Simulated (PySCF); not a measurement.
These are r2SCAN-D4/def2-TZVP (PySCF 2.14.0) values and carry that method's errors. Gas-phase values, no solvent. One relaxed conformer stands for a flexible species; it need not be the lowest. Excitations are Tamm–Dancoff values on a coarser integration grid. The basis has no diffuse functions, so Rydberg states are missing or too high.

Reference species (SMILES): `[F][In]([F])[F]` (neutral, multiplicity 1).

```json
{
 "HOMO–LUMO gap": "5.45 eV",
 "T1 excitation (TDA)": "5.06 eV",
 "LUMO": "-4.17 eV"
}
```

Changed species: `[NH2][In]([NH2])[F]` (2 of 3 F replaced by NH2; the reference has 0 of 3 F replaced by NH2).

### Question
Predict the effect on the HOMO–LUMO gap, T1 excitation (TDA) and LUMO.

### Answer
the HOMO–LUMO gap falls by 0.86 eV, to 4.59 eV; the T1 excitation (TDA) drops by 0.93 eV, to 4.13 eV; the LUMO goes up by 2.24 eV, to -1.93 eV.
